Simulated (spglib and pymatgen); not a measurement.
**Y₂FeSbO₇ in Imma**

Space group Imma (No. 74); a = 7.2906 Å, b = 7.3591 Å, c = 10.3153 Å, α = 90.00°, β = 90.00°, γ = 90.00°

```csv
atom,site,symmetry,x,y,z
Y,4c,.2/m.,0.2500,0.2500,0.2500
Y,4a,2/m..,0.0000,0.0000,0.0000
Fe,4d,.2/m.,0.2500,0.2500,0.7500
Sb,4b,2/m..,0.0000,0.0000,0.5000
O,4e,mm2,0.0000,0.2500,0.4202
O,4e,mm2,0.0000,0.7500,0.1623
O,16j,1,0.2045,0.0357,0.6259
O,4e,mm2,0.0000,0.2500,0.1272
```

Describe the stacking of atomic layers parallel to (100) and the surface mesh of an ideal cut.

Surface mesh 7.359 Å × 10.315 Å, angle 90.0°, area 75.91 Å². The stacking repeats (up to a lateral shift) every 3.645 Å. Layers (atoms within 0.1 Å grouped), per mesh:

| layer | height (Å) | atoms | formal charge | gap to next (Å) |
|---|---|---|---|---|
| 1 | 0.00 | O4 | -8 | 0.33 |
| 2 | 0.33 | Fe2 Y2 | +12 | 0.33 |
| 3 | 0.66 | O4 | -8 | 1.49 |
| 4 | 2.15 | O6 Sb2 Y2 | +4 | 1.49 |

With formal charges Y +3, Fe +3, Sb +5, O -2: every repeat unit of whole layers carries a dipole, Tasker type III (polar); the ideal cut needs charge compensation.

The structure is the DFT-relaxed one (GGA, GGA+U or r2SCAN) of Materials Project entry mp-1216121. Analysis: spglib and pymatgen, 0.01 Å.
